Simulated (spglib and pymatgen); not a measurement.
# Rb$_{2}$GdAgCl$_{6}$: one structure

Space group Fm-3m (No. 225); a = 10.8207 Å, b = 10.8207 Å, c = 10.8207 Å, α = 90.00°, β = 90.00°, γ = 90.00°

```csv
atom,site,symmetry,x,y,z
Rb,8c,-43m,0.2500,0.2500,0.2500
Gd,4a,m-3m,0.0000,0.0000,0.0000
Ag,4b,m-3m,0.5000,0.5000,0.5000
Cl,24e,4m.m,0.0000,0.0000,0.2463
```

**Question.** With the formal charges Rb +1, Gd +3, Ag +1, Cl -1, give the electrostatic site potentials and the Ewald energy per formula unit.

**Answer.** Ewald energy -71.28 eV per Rb2GdAgCl6 (-6878 kJ/mol). Potentials: Rb (8c) -7.17 V, Gd (4a) -21.50 V, Ag (4b) -11.46 V, Cl (24e) 8.71 V (zero of potential: the cell average). This is the point-charge term alone, without repulsion, polarisation or covalency.

Coordinates from mp-1111486 of the Materials Project (computed, not measured). Worked out with spglib and pymatgen to 0.01 Å.
